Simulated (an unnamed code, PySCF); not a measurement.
Process, species as SMILES: C1=CCC1 -> [CH]1C=CC1 + H atom (the C-H bond at the site shown breaks; other sites are not compared here)
Each molecule is optimised on its own at B3LYP-D3(BJ)/def2-TZVP (unnamed code), one conformer each, not searched for the lowest. Markedly spin-contaminated UHF reference, which strains HF, MP2 and, less, CCSD(T): [CH]1C=CC1.

Quantity: bond dissociation energy (enthalpy at 298 K, with B3LYP-D3(BJ) rigid-rotor harmonic-oscillator terms from PySCF), in kcal/mol. Correlated levels leave the core frozen unless marked. Open shells are spin-unrestricted. No spin-orbit coupling. No relativistic terms. 

| level | program | bond dissociation energy (kcal/mol) |
|---|---|---|
| HF/cc-pVTZ | unnamed code | 62.8 |
| PBE0-D3(BJ)/def2-TZVPD | unnamed code + dftd3 | 86.3 |
| CAM-B3LYP-D4/def2-TZVPD | unnamed code + dftd4 | 88.7 |
| B2PLYP-D4/def2-TZVPD | unnamed code + dftd4 | 89.0 |
| SCS-MP2/6-31G | unnamed code | 89.5 |
| SCS-MP2/cc-pVTZ | unnamed code | 99.1 |
